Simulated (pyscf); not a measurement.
Optimised with ωB97X-D3(BJ)/def2-SVP in PySCF.

For the elementary gas-phase step `[CH3][CH2][S]` [doublet] -> `[CH2][CH2][SH]` [doublet] (doublet surface; C–H broken, H–S formed), what barrier and reaction energy does PBE/def2-TZVP give, measured from the reactant's lowest minimum found?

ΔE‡ = 29.8 kcal/mol, ΔE = +14.8 kcal/mol. CCSD(T)/def2-TZVPP + ΔMP2(QZVPP) gives 35.9 kcal/mol and +16.1 kcal/mol. Zero-point energy shifts the barrier by -3.9 kcal/mol. It is a hydrogen shift, with an imaginary mode of 1766i cm⁻¹. This is the saddle that the search found; another between the same sides may lie lower. The CCSD(T) − MP2 part came from the unnamed code, without density fitting, on the same reference.
